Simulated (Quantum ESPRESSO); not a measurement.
Cs2NaTlCl6, space group Fm-3m (No. 225):

```yaml
crystal:
  lattice:
    - [0.00000, 5.44017, 5.44017]
    - [5.44017, 0.00000, 5.44017]
    - [5.44017, 5.44017, 0.00000]
  atoms:
    - { symbol: Cs, position: [0.75000, 0.75000, 0.75000] }
    - { symbol: Cs, position: [0.25000, 0.25000, 0.25000] }
    - { symbol: Na, position: [0.50000, 0.50000, 0.50000] }
    - { symbol: Tl, position: [0.00000, 0.00000, 0.00000] }
    - { symbol: Cl, position: [0.75829, 0.24171, 0.24171] }
    - { symbol: Cl, position: [0.24171, 0.75829, 0.75829] }
    - { symbol: Cl, position: [0.24171, 0.75829, 0.24171] }
    - { symbol: Cl, position: [0.75829, 0.24171, 0.75829] }
    - { symbol: Cl, position: [0.24171, 0.24171, 0.75829] }
    - { symbol: Cl, position: [0.75829, 0.75829, 0.24171] }
```
The cell comes from the Materials Project (a computed structure). It is Cs2NaTlCl6 in Fm-3m; whether this form has been observed was not checked. Stability against distortions was not tested.

```csv
site,Wyckoff letter,site symmetry
Cs,c,-43m
Na,b,m-3m
Tl,a,m-3m
Cl,e,4mm
```

Cores are frozen. Against all-electron runs on small test molecules, this scheme's |Vzz| missed by −3 to −9 % on Cl.

**Question.** Where does symmetry force the field gradient to vanish or to be axial, and what does PBE PAW (JTH datasets; density from pw.x of a modified build of Quantum ESPRESSO, gradients reconstructed from it by a script) give?

**Answer.** 
```
site                                by symmetry  Vzz (a.u.)   η_Q
----  -----------------------------------------  ----------  ----
Cs                        vanishes (cubic site)           0     –
Na                        vanishes (cubic site)           0     –
Tl                        vanishes (cubic site)           0     –
Cl    axial, η = 0 (an axis of order 3 or more)       1.487  0.00
```
